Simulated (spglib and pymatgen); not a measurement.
# Dy₂(Ga₃Ir)₃: one structure

Dy$_{2}$(Ga$_{3}$Ir)$_{3}$: orthorhombic, a = 12.9675 Å, b = 7.5153 Å, c = 9.4439 Å, α = 90.00°, β = 90.00°, γ = 90.00°.

**Question.** Give the spacings of the planes (101) and (2 -1 0) and the angle between them.

**Answer.** d(101) = 7.634 Å, d(2 -1 0) = 4.909 Å, angle between normals 63.5°; both lie in the zone [1 2 -1].

**Question.** Compute d for (3 -2 -1) and (230) and their interplanar angle.

**Answer.** d(3 -2 -1) = 2.716 Å, d(230) = 2.337 Å, angle between normals 116.6°; both lie in the zone [3 -2 13].

**Question.** Compute d for (-2 1 3) and (132) and their interplanar angle.

**Answer.** d(-2 1 3) = 2.650 Å, d(132) = 2.181 Å, angle between normals 51.2°; both lie in the zone [-1 1 -1].

Coordinates from mp-1213136 of the Materials Project (computed, not measured). By spglib and pymatgen, symprec 0.01 Å.
